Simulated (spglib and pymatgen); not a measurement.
Space group P6₃/mmc (No. 194); a = 4.239 Å, b = 4.239 Å, c = 7.897 Å, α = 90.00°, β = 90.00°, γ = 120.00°

| atom | site | symmetry | x | y | z |
|---|---|---|---|---|---|
| Ce | 2a | -3m. | 0.0000 | 0.0000 | 0.0000 |
| P | 2d | -6m2 | 0.6667 | 0.3333 | 0.2500 |
| Pd | 2c | -6m2 | 0.3333 | 0.6667 | 0.2500 |

In a 2×2×2 supercell of the conventional cell, repeated periodically, the Pd atom at (0.3333, 0.6667, 0.2500) of the first cell is removed; no atom relaxes.

**Question.** What space group results, and how do the sites split?

**Answer.** Hexagonal, point group -6m2 (order 12, from 24), Pearson symbol hP47. (No energy is implied.) Sites in one of the equivalent settings:

Space group P-6m2 (No. 187); a = 8.4779 Å, b = 8.4779 Å, c = 15.7934 Å, α = 90.00°, β = 90.00°, γ = 120.00°

```csv
atom,site,symmetry,x,y,z
Ce,6n,.m.,0.3333,0.1667,0.1250
Ce,6n,.m.,0.3333,0.1667,0.3750
Ce,2h,3m.,0.3333,0.6667,0.1250
Ce,2h,3m.,0.3333,0.6667,0.3750
P,2g,3m.,0.0000,0.0000,0.2500
P,6n,.m.,0.5000,0.5000,0.2500
P,3j,mm2,0.1667,0.3333,0.0000
P,3k,mm2,0.1667,0.3333,0.5000
P,1e,-6m2,0.6667,0.3333,0.0000
P,1f,-6m2,0.6667,0.3333,0.5000
Pd,1b,-6m2,0.0000,0.0000,0.5000
Pd,3j,mm2,0.0000,0.5000,0.0000
Pd,3k,mm2,0.5000,0.5000,0.5000
Pd,6n,.m.,0.1667,0.3333,0.2500
Pd,2i,3m.,0.6667,0.3333,0.2500
```

Coordinates from mp-7003 of the Materials Project (computed, not measured). Worked out with spglib and pymatgen to 0.01 Å.
